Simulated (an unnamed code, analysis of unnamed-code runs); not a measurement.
**As_Te under the (001) surface of LaTeCl: energy against depth**

Question: does neutral As_Te prefer the (001) surface of LaTeCl or the inside, and by how much? The same defect is put at one site in each of several layers from the top towards the middle of one slab. Model: a cell of 48 host atoms with 1 Te taken out and 1 As put in.

Program: the unnamed code. Level of theory: plane-wave PAW DFT, PBE and LDA; a slab with vacuum, neutral defects. Results are calculated unless marked as measured.

## (1) The starting structure

The cell holds 48 atoms: 16 La, 15 Te, 16 Cl and 1 As. Its edges and angles: a = 9.110 Å, b = 9.110 Å, c = 27.000 Å, α = 90.0°, β = 90.0°, γ = 90.0°. It derives from LaTeCl (space group P4/nmm), repeated 2×2×1. Vacuum lies along c. Nearest the centre at fractional (0.500, 0.750, 0.769): As19 at 0.00 Å, La40 at 3.41 Å, La28 at 3.41 Å, La4 at 3.41 Å, La16 at 3.41 Å, Cl24 at 3.86 Å, Cl11 at 3.86 Å, Cl48 at 3.86 Å.

Coordinates:

```xyz
48
Lattice="9.1104 0.0000 0.0000 0.0000 9.1104 0.0000 0.0000 0.0000 27.0000" Properties=species:S:1:pos:R:3
La    4.5590    2.2781    7.3309
La    2.2811    4.5555   11.3274
La    4.5574    2.2770   15.6517
La    2.2792    4.5544   19.6484
Te    4.5584    2.2777   12.3451
Te    2.2819    4.5555    6.2105
Te    4.5569    2.2765   20.7688
Te    2.2800    4.5545   14.6341
Cl    4.5589    4.5555    9.3215
Cl    2.2812    2.2779    9.3214
Cl    4.5570    4.5544   17.6579
Cl    2.2794    2.2768   17.6579
La    4.5592    6.8333    7.3309
La    2.2810    9.1106   11.3275
La    4.5574    6.8322   15.6518
La    2.2790    9.1094   19.6485
Te    4.5584    6.8329   12.3453
Te    2.2818    9.1106    6.2105
As    4.5569    6.8319   20.7690
Te    2.2800    9.1100   14.6341
Cl    4.5589    9.1108    9.3215
Cl    2.2814    6.8331    9.3214
Cl    4.5569    9.1096   17.6578
Cl    2.2794    6.8319   17.6579
La    9.1143    2.2780    7.3309
La    6.8363    4.5555   11.3275
La    9.1125    2.2769   15.6519
La    6.8344    4.5541   19.6484
Te    9.1135    2.2777   12.3451
Te    6.8369    4.5554    6.2104
Te    9.1121    2.2765   20.7690
Te    6.8354    4.5547   14.6341
Cl    9.1141    4.5556    9.3213
Cl    6.8366    2.2780    9.3213
Cl    9.1122    4.5543   17.6579
Cl    6.8346    2.2767   17.6578
La    9.1143    6.8332    7.3308
La    6.8363    9.1108   11.3273
La    9.1126    6.8321   15.6518
La    6.8343    9.1095   19.6483
Te    9.1136    6.8329   12.3451
Te    6.8370    9.1107    6.2104
Te    9.1120    6.8317   20.7688
Te    6.8353    9.1098   14.6339
Cl    9.1141    9.1107    9.3213
Cl    6.8365    6.8331    9.3214
Cl    9.1122    9.1095   17.6578
Cl    6.8347    6.8320   17.6579
```

The cell's shortest repeat is 9.1 Å.

## (2) The clean slab

The slab is cut stoichiometric, symmetric and without a dipole, at the in-plane lattice of the database's bulk structure, and all its atoms relax. Miller indices refer to pymatgen's conventional standard cell, whose axes can be ordered otherwise than in the space-group symbol.

Contents of slab/input.yaml:

```yaml
crystal:
  lattice:
    - [4.55521, 0.0, 0.0]
    - [0.0, 4.55521, 0.0]
    - [0.0, 0.0, 27.0]
  atoms:
    - { symbol: La, position: [1.0, 0.5, 0.2716904] }
    - { symbol: La, position: [0.5, 1.0, 0.4201572] }
    - { symbol: La, position: [1.0, 0.5, 0.5798428] }
    - { symbol: La, position: [0.5, 1.0, 0.7283096] }
    - { symbol: Te, position: [1.0, 0.5, 0.4574536] }
    - { symbol: Te, position: [0.5, 1.0, 0.234394] }
    - { symbol: Te, position: [1.0, 0.5, 0.765606] }
    - { symbol: Te, position: [0.5, 1.0, 0.5425464] }
    - { symbol: Cl, position: [1.0, 1.0, 0.3459238] }
    - { symbol: Cl, position: [0.5, 0.5, 0.3459238] }
    - { symbol: Cl, position: [1.0, 1.0, 0.6540762] }
    - { symbol: Cl, position: [0.5, 0.5, 0.6540762] }
basis:
  ecutwfc: 420
  xc_grid: 2
hamiltonian:
  xc: pbe
kpoints:
  mp_grid: { grid: [4, 4, 1] }
scf:
  occupations: { method: fermi_dirac, width: 0.01 }
  max_iter: 100
relax:
  f_tol: 0.01
  max_steps: 100
  random_displacement: { amplitude: 0.03, seed: 3099 }
output:
  forces: true
  eigenvalues: true
```

On the command line:

```bash
$ dft run input.yaml --threads 8 --pin off --max-ram 18841MiB --backend cpu --events-out ev --progress --plain --runs-dir out
```

Numbers of over 12 decimals in the logs are rounded to 6 here.

What it wrote:

```text
[... repeated set-up lines and file paths are left out, and long positions are rounded to six places ...]
The last accepted step is kept in <dir> (removed where the run ends without a failure and the disk answers)
Engine: dft, aarch64-unknown-linux-gnu
Pseudopotentials: kind: paw
Pseudopotential: La, paw, valence charge 11, recommended cutoff 420 eV (normal), La.paw
Pseudopotential: Te, paw, valence charge 16, recommended cutoff 420 eV (normal), Te.paw
Pseudopotential: Cl, paw, valence charge 7, recommended cutoff 420 eV (normal), Cl.paw
Functional definition: PBE
  parameter kappa = 0.804
  parameter beta = 0.066725
  exchange = pbe_x(kappa = kappa, mu = beta*pi^2/3)
  correlation = pbe_c(beta = beta)
Crystal: 12 atoms, lattice volume = 560.248 Å³
Basis set: ecut = 420 eV, 10971 PW (Γ), exchange–correlation on 64×64×384 points (8 copies of the dense FFT grid, shifted against one another)
Bands: 82, of which v1, the nominal top of the filled ones, is band 68 counted from 1 (67 counted from 0)
Symmetry: 1 space group operations
k-points: 10 of 16 (time reversal used)
Non-local potential: La, projectors of the file, l = 0: 3, l = 1: 2, l = 2: 2, l = 3: 3
Non-local potential: Te, projectors of the file, l = 0: 2, l = 1: 2, l = 2: 2, l = 3: 2
Non-local potential: Cl, projectors of the file, l = 0: 2, l = 1: 2, l = 2: 2
PAW form: soft (Blöchl's): semilocal exchange-correlation on the pseudo side does not see the compensation charge
PAW one-centre angular grid: La, 590 points (default); XC on 64 Gauss nodes
PAW one-centre angular grid: Te, 590 points (default); XC on 64 Gauss nodes
PAW one-centre angular grid: Cl, 110 points (default); XC on 64 Gauss nodes
Initial density: superposition of atomic densities (neutral atoms: chi_scale 0, normalization atom), corrected by the library's trained network
Initial wavefunctions: pseudopotential atomic-orbital guess
Functional: x = pbe(κ = 0.804, μ = 0.219515), c = pbe(β = 0.066725)
SCF iter   1: F=—  HF=-57260.884913 eV  |F-HF|=—  |Δ(HF+E_count)|=         —  Δρ=2.73e-3  dr2=6.52e-2  ethr=1.77e-3  ⟨swp⟩=8.3  Hψ=3387  notcnv=0
preconditioner: auto → Resta (q_TF=auto, 2.155 Å⁻¹)  ε∞=3.1  [insulator: Δε(μ)=0.889 eV  Ē_g=10.068 eV  σ=0.010 eV  W_gap=1.00  n_scr=106 (ndim 8)  ℏωp=14.7 eV  f_vac=0.354  D(μ)=0.00/eV (n_scr^D=0)  ε∞_Penn≈3.1  vacuum switching on, ρ_ref=7.4e-3 e/Å³]
SCF iter   2: F=—  HF=-57260.887454 eV  |F-HF|=—  |Δ(HF+E_count)|=   2.54e-3  Δρ=1.57e-3  dr2=7.40e-3  ethr=4.79e-5  ⟨swp⟩=6.6  Hψ=2461  notcnv=0  defer=26
SCF iter   3: F=—  HF=-57260.894118 eV  |F-HF|=—  |Δ(HF+E_count)|=   6.66e-3  Δρ=7.99e-4  dr2=1.81e-3  ethr=5.44e-6  ⟨swp⟩=6.3  Hψ=1401  notcnv=0  defer=28
[...]
relax step   2: F+E_penalty+E_count = -57260.93329783 eV  Δ(F+E_penalty+E_count) = -3.582e-2 eV  max|allowed force component| = 1.851e-1 eV/Å  Δτ_max = 0.0958 Å  (6 SCF iters, dr2 threshold 6.27e-6 eV, accepted)
[...]
relax step   4: F+E_penalty+E_count = -57260.93886074 eV  Δ(F+E_penalty+E_count) = -4.437e-7 eV  max|allowed force component| = 6.212e-3 eV/Å  Δτ_max = 0.0000 Å  (3 SCF iters, accepted)
SCF converged after 3 iterations
Free energy (F): -57260.938861 eV
Harris-Foulkes:  -57260.938861 eV  (|F-HF|=7.44e-8)
Internal energy: -57260.938861 eV  (E = F + TS)
E sigma→0 (E₀):  -57260.938861 eV
Fermi energy:    3.966319 eV
--- Per-component energies (eV) ---
  E_band       = -1915.532595
  E_kinetic    = 2124.615081
  E_local      = -59457.927040  (includes V_loc(G=0)·N_el)
  E_nonlocal   = -738.214841
  E_hartree    = 29709.694186
  E_xc         = -1480.818420
  E_vxc        = -1492.140610  (∫ρ·V_xc dr)
  E_paw        = -42958.605161  (= ΣΔE_a)
  E_vpaw       = -1771.238156  (= ΣTr[D̂ρ^β])
  E_aug_tail   = -0.000384  (compensation charges beyond the density's cutoff)
  E_ewald      = 15540.317719
  E_smearing   = -0.000000  (= −TS)
  E_closure    = 0.000000  (closes the sum)
  Σ components = -57260.938861   (vs F -57260.938861, Δ=0.00e0)
--- Forces (eV/Å), atoms counted from 1 ---
  atom   1  La    -0.00118886     0.00026375    -0.00297622
  atom   2  La     0.00000888     0.00006164     0.00355021
  atom   3  La     0.00006283     0.00045657    -0.00530673
  atom   4  La    -0.00239034     0.00088546     0.00334103
  atom   5  Te     0.00051024    -0.00034652    -0.00620591
  atom   6  Te    -0.00020151    -0.00053015    -0.00251115
  atom   7  Te     0.00266442    -0.00026763     0.00331287
  atom   8  Te     0.00031000     0.00010833     0.00558018
  atom   9  Cl     0.00061959    -0.00048160     0.00310978
  atom  10  Cl    -0.00144081    -0.00025825     0.00170027
  atom  11  Cl     0.00063822     0.00010754    -0.00177638
  atom  12  Cl     0.00038827     0.00000885    -0.00174494
  max |Σ_I F_I| component: 7.30e-5 eV/Å
--- Band table (eV; the first three rows and the last of 10) ---
  k-point 0: bands = ["-31.9107", "-31.9079", "-31.9015", "-31.9002", [... 74 left out ...] "5.3964", "5.3964", "5.5097", "5.5097"]
  k-point 1: bands = ["-31.9105", "-31.9085", "-31.9011", "-31.9001", [... 74 left out ...] "5.4137", "5.4159", "5.4798", "5.4830"]
  [... further k-points left out ...]
--- Relaxed structure (4 steps of the walk, 4 accepted, 0 SCFs on fresh bases) ---
  F+E_penalty+E_count = -57260.93886074 eV   max|allowed force component| = 6.212e-3 eV/Å
  atoms:
    - { symbol: La, position: [1.001423, 0.500286, 0.271538] }
    - { symbol: La, position: [0.500845, 1.000135, 0.419516] }
    - { symbol: La, position: [1.000262, 0.499722, 0.579728] }
    - { symbol: La, position: [0.500214, 0.999508, 0.727687] }
    - { symbol: Te, position: [1.000684, 0.500069, 0.457278] }
    - { symbol: Te, position: [0.501350, 1.000376, 0.230063] }
    - { symbol: Te, position: [0.999675, 0.499604, 0.769152] }
    - { symbol: Te, position: [0.500369, 0.999818, 0.541968] }
    - { symbol: Cl, position: [1.001092, 1.000262, 0.345222] }
    - { symbol: Cl, position: [0.501208, 0.500253, 0.345243] }
    - { symbol: Cl, position: [1.000131, 0.999642, 0.653997] }
    - { symbol: Cl, position: [0.500100, 0.499629, 0.653996] }
```

Wall time 30 s (8 threads of Arm Neoverse V1, shared host); peak memory 1.8 GiB.

The steps of the relaxation:

| step | energy less that of the first step (eV) | largest force component (eV/Å) |
| --- | --- | --- |
| 1 | 0.0000 | 0.3167 |
| 2 | -0.0358 | 0.1851 |
| 3 | -0.0414 | 0.0063 |
| 4 | -0.0414 | 0.0062 |

The atoms that moved most (Å, from the sites as typed, ahead of the random displacement, the mean shift of all atoms taken out):

| atom | dx | dy | dz | length |
| --- | --- | --- | --- | --- |
| Te6 | 0.003 | 0.002 | -0.107 | 0.107 |
| Te7 | -0.004 | -0.002 | 0.106 | 0.106 |
| Cl9 | 0.002 | 0.001 | -0.009 | 0.009 |
| Cl12 | -0.002 | -0.001 | 0.008 | 0.009 |
| Cl11 | -0.002 | -0.001 | 0.008 | 0.009 |
| Cl10 | 0.003 | 0.001 | -0.008 | 0.009 |
| La3 | -0.002 | -0.001 | 0.007 | 0.008 |
| La1 | 0.004 | 0.002 | 0.006 | 0.007 |

With the common shift taken out, atoms move by up to 0.11 Å from the bulk-cut sites, and by up to 0.11 Å along the normal.

On a dense mesh the slab's energy differs by 1 meV an atom, so the sampling is kept; the layers are compared at one sampling, where most of this error should cancel, which was not tested.

## (3) Does the supercell reconstruct?

The clean supercell is relaxed from displaced atoms, since a reconstruction that only the larger cell allows would otherwise be counted to the defect.

Contents of pristine.relax/input.yaml:

```yaml
crystal:
  lattice:
    - [9.11042, 0.0, 0.0]
    - [0.0, 9.11042, 0.0]
    - [0.0, 0.0, 27.0]
  atoms:
    - { symbol: La, position: [0.50071141, 0.25014287, 0.27153796] }
    - { symbol: La, position: [0.25042235, 0.50006732, 0.41951632] }
    - { symbol: La, position: [0.50013111, 0.24986124, 0.57972819] }
    - { symbol: La, position: [0.25010718, 0.49975405, 0.72768661] }
[... 38 atom lines left out ...]
    - { symbol: Te, position: [0.99983735, 0.74980199, 0.76915192] }
    - { symbol: Te, position: [0.75018451, 0.99990878, 0.54196775] }
    - { symbol: Cl, position: [1.00054587, 1.00013119, 0.34522233] }
    - { symbol: Cl, position: [0.75060381, 0.75012648, 0.34524267] }
    - { symbol: Cl, position: [1.00006571, 0.999821, 0.65399689] }
    - { symbol: Cl, position: [0.75005025, 0.74981433, 0.65399642] }
basis:
  ecutwfc: 420
  xc_grid: 2
hamiltonian:
  xc: pbe
kpoints:
  mp_grid: { grid: [2, 2, 1] }
scf:
  occupations: { method: fermi_dirac, width: 0.01 }
  max_iter: 100
output:
  forces: true
relax:
  f_tol: 0.015
  max_steps: 80
  random_displacement: { amplitude: 0.05, seed: 3108 }
```

What it wrote:

```text
[...]
Crystal: 48 atoms, lattice volume = 2240.993 Å³
Basis set: ecut = 420 eV, 43791 PW (Γ), exchange–correlation on 128×128×384 points (8 copies of the dense FFT grid, shifted against one another)
Bands: 327, of which v1, the nominal top of the filled ones, is band 272 counted from 1 (271 counted from 0)
Symmetry: 1 space group operations
k-points: 4
[...]
SCF iter   1: F=—  HF=-229043.499043 eV  |F-HF|=—  |Δ(HF+E_count)|=         —  Δρ=2.76e-3  dr2=2.73e-1  ethr=1.77e-3  ⟨swp⟩=8.5  Hψ=5418  notcnv=0  defer=2
[...]
SCF iter   7: F=-229043.540351 eV  HF=-229043.540353 eV  |F-HF|=1.74e-6  |Δ(HF+E_count)|=   5.55e-6  Δρ=7.33e-6  dr2=4.04e-6  ethr=1.03e-9  ⟨swp⟩=6.0  Hψ=4490  notcnv=0
SCF 1 converged in 7 iterations: F = -229043.540351 eV  dr2 = 4.04e-6
[...]
- { symbol: Te, position: [0.250196, 1.000693, 0.229911] }
    - { symbol: Te, position: [0.499927, 0.750569, 0.769114] }
    - { symbol: Te, position: [0.250003, 1.000618, 0.541896] }
    - { symbol: Cl, position: [0.500143, 1.000710, 0.345134] }
    - { symbol: Cl, position: [0.250154, 0.750703, 0.345131] }
    - { symbol: Cl, position: [0.499928, 1.000582, 0.653885] }
    - { symbol: Cl, position: [0.249943, 0.750573, 0.653887] }
[...]
- { symbol: La, position: [1.000166, 0.750714, 0.271404] }
    - { symbol: La, position: [0.750122, 1.000708, 0.419424] }
    - { symbol: La, position: [0.999985, 0.750587, 0.579587] }
    - { symbol: La, position: [0.749899, 1.000569, 0.727608] }
    - { symbol: Te, position: [1.000088, 0.750680, 0.457119] }
    - { symbol: Te, position: [0.750203, 1.000704, 0.229909] }
    - { symbol: Te, position: [0.999918, 0.750545, 0.769107] }
    - { symbol: Te, position: [0.750009, 1.000602, 0.541890] }
    - { symbol: Cl, position: [1.000150, 1.000699, 0.345125] }
    - { symbol: Cl, position: [0.750145, 0.750704, 0.345128] }
    - { symbol: Cl, position: [0.999936, 1.000573, 0.653887] }
    - { symbol: Cl, position: [0.749944, 0.750577, 0.653887] }
[key lines of the parts left out:]
SCF converged after 6 iterations
Free energy (F): -229043.755550 eV
Fermi energy:    3.963749 eV
```

Run time: 2.8 min. Hardware: 8 threads; peak memory 13 GiB.

Atoms end at most 0.00 Å from the small cell's positions, so the small cell's structure is at least a local minimum.

(Part 1 of 3 ends here.)

[Logs are printed without paths, hosts, clocks, repeated set-up lines and the standing remarks that a program may print on its own settings, such as how far it seeks lower states.]

[Hosts, paths, dates, database ids (printed as entryN), source tags and the programs' standing remarks are cut or masked in the printed files.]

[Maps of the electrostatic potential energy from the unnamed code leave out the sawtooth potential of an applied field or a dipole correction, so their vacuum need not be flat.]
